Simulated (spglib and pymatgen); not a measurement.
**CaSiPt in P2₁/c**

```cif
data_Ca4Pt4Si4
_chemical_formula_sum 'Ca4 Si4 Pt4'
_space_group_name_H-M_alt 'P21/c'
_space_group_IT_number 14
_space_group_name_Hall '-P 2ybc'
_cell_length_a 5.91258
_cell_length_b 5.92468
_cell_length_c 7.62631
_cell_angle_alpha 90.000
_cell_angle_beta 117.982
_cell_angle_gamma 90.000
loop_
_space_group_symop_operation_xyz
  'x, y, z'
  '-x, -y, -z'
  '-x, y+1/2, -z+1/2'
  'x, -y+1/2, z+1/2'
loop_
_atom_site_label
_atom_site_type_symbol
_atom_site_symmetry_multiplicity
_atom_site_Wyckoff_symbol
_atom_site_fract_x
_atom_site_fract_y
_atom_site_fract_z
_atom_site_occupancy
Ca1 Ca 4 e 0.79611 0.12881 0.11255 1
Si1 Si 4 e 0.24328 0.37633 0.05716 1
Pt1 Pt 4 e 0.37692 0.10611 0.30927 1
```

Question: Do the factor-group analysis of the Γ-point phonons.

Answer: Point group 2/m, 12 atoms in the primitive cell, 36 modes. Γ = 9Ag + 9Bg + 9Au + 9Bu. Acoustic: Au + 2Bu. IR active: 8Au + 7Bu. Raman active: 9Ag + 9Bg. Silent: none. (Labels as in phonopy's character tables, standard setting.)

Coordinates from mp-8982 of the Materials Project (computed, not measured). Worked out with spglib and pymatgen to 0.01 Å.
